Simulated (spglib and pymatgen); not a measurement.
**PmNd: a form to analyse**

This cell was written in a non-standard basis with a shifted origin.

```xyz
4
Lattice="3.1626 -1.4631 6.0510 0.5190 5.3530 4.4535 0.9659 -3.9709 7.7496" Properties=species:S:1:pos:R:3 pbc="T T T"
Nd     1.6150     2.8385     7.2713
Nd     2.9368    -0.5695     8.0701
Pm     3.5656    -1.5689    11.5287
Pm     2.2438     1.8391    10.7299
```

Find the space group, the conventional cell and the occupied Wyckoff positions.

Hexagonal, point group -6m2, Pearson symbol hP2; the primitive cell holds 2 atoms. Sites, in one of the equivalent choices of origin:

Space group P-6m2 (No. 187); a = 3.742 Å, b = 3.742 Å, c = 5.896 Å, α = 90.00°, β = 90.00°, γ = 120.00°

| atom | site | symmetry | x | y | z |
|---|---|---|---|---|---|
| Pm | 1e | -6m2 | 0.6667 | 0.3333 | 0.0000 |
| Nd | 1b | -6m2 | 0.0000 | 0.0000 | 0.5000 |

Structure: Materials Project mp-1186614, relaxed with DFT. Worked out with spglib and pymatgen to 0.01 Å.
